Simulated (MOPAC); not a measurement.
MOPAC input (MNDO):

```
MNDO 1SCF CHARGE=1 GEO-OK AUX(PRECISION=9) THREADS=1
C2H3O2

C    -0.05708268 1    0.68111104 1    0.00948209 1
C    -0.04523983 1   -0.83840280 1   -0.01842445 1
O     0.96314195 1    1.39992048 1    0.08265507 1
H    -1.01167625 1    1.20910978 1   -0.03638771 1
O    -1.10523306 1   -1.38123355 1   -0.09061027 1
H     0.93367193 1   -1.34600616 1    0.02925089 1
H     1.82866830 1    0.93115153 1    0.12443260 1
```

From the last part of the output:

```
                                                       MOPAC v23.2.5 Linux

          FINAL HEAT OF FORMATION =        136.24986 KCAL/MOL =     570.06940 KJ/MOL

          COSMO AREA              =         89.90 SQUARE ANGSTROMS
          COSMO VOLUME            =         71.83 CUBIC ANGSTROMS

          IONIZATION POTENTIAL    =         17.330378 EV
          HOMO LUMO ENERGIES (EV) =        -17.330 -7.969
          NO. OF FILLED LEVELS    =         11
          MOLECULAR WEIGHT        =         59.0445         POINT GROUP:  Cs

          MOLECULAR DIMENSIONS (Angstroms)

            Atom       Atom       Distance
            H     7    O     5     3.74181
            H     6    H     4     3.21167
            C     1    H     4     0.00000

          SCF CALCULATIONS        =          1

   ATOM   CHEMICAL          X               Y               Z
  NUMBER   SYMBOL      (ANGSTROMS)     (ANGSTROMS)     (ANGSTROMS)

     1       C         -0.05708268  *   0.68111104  *   0.00948209  *
     2       C         -0.04523983  *  -0.83840280  *  -0.01842445  *
     3       O          0.96314195  *   1.39992048  *   0.08265507  *
     4       H         -1.01167625  *   1.20910978  *  -0.03638771  *
     5       O         -1.10523306  *  -1.38123355  *  -0.09061027  *
     6       H          0.93367193  *  -1.34600616  *   0.02925089  *
     7       H          1.82866830  *   0.93115153  *   0.12443260  *

                             CARTESIAN COORDINATES

   1    C       -0.057082680     0.681111040     0.009482090
   2    C       -0.045239830    -0.838402800    -0.018424450
   3    O        0.963141950     1.399920480     0.082655070
   4    H       -1.011676250     1.209109780    -0.036387710
   5    O       -1.105233060    -1.381233550    -0.090610270
   6    H        0.933671930    -1.346006160     0.029250890
   7    H        1.828668300     0.931151530     0.124432600

           Empirical Formula: C2 H3 O2  =     7 atoms

      MOLECULAR POINT GROUP   :   Cs

                  EIGENVALUES
 -53.37304 -49.94547 -35.65954 -30.60970 -26.15187 -24.64153 -23.13675 -22.48163
 -21.54672 -20.54473 -17.33038  -7.96857  -4.99813  -4.10025  -3.88542  -2.97816
  -2.02050  -1.16327   0.89644

              NET ATOMIC CHARGES AND DIPOLE CONTRIBUTIONS

  ATOM NO.   TYPE          CHARGE      No. of ELECS.   s-Pop       p-Pop
    1          C           0.332556        3.6674     1.31611     2.35133
    2          C           0.188864        3.8111     1.24551     2.56562
    3          O          -0.026368        6.0264     1.77871     4.24766
    4          H           0.181258        0.8187     0.81874
    5          O          -0.084737        6.0847     1.87904     4.20570
    6          H           0.108454        0.8915     0.89155
    7          H           0.299973        0.7000     0.70003
 DIPOLE           X         Y         Z       TOTAL
 POINT-CHG.     2.577     2.470     0.197     3.575
 HYBRID         0.696    -0.042     0.040     0.698
 SUM            3.273     2.427     0.237     4.082

          ATOMIC ORBITAL ELECTRON POPULATIONS

     Atom    s        px        py        pz
    1  C   1.31611   0.89573   0.98383   0.47177
    2  C   1.24551   0.92872   0.81904   0.81787
    3  O   1.77871   1.17126   1.52414   1.55227
    4  H   0.81874
    5  O   1.87904   1.33543   1.71170   1.15857
    6  H   0.89155
    7  H   0.70003

 **********************
 *                    *
 * JOB ENDED NORMALLY *
 *                    *
 **********************

 == MOPAC DONE ==
```

The dipole moment of an ion depends on the origin.
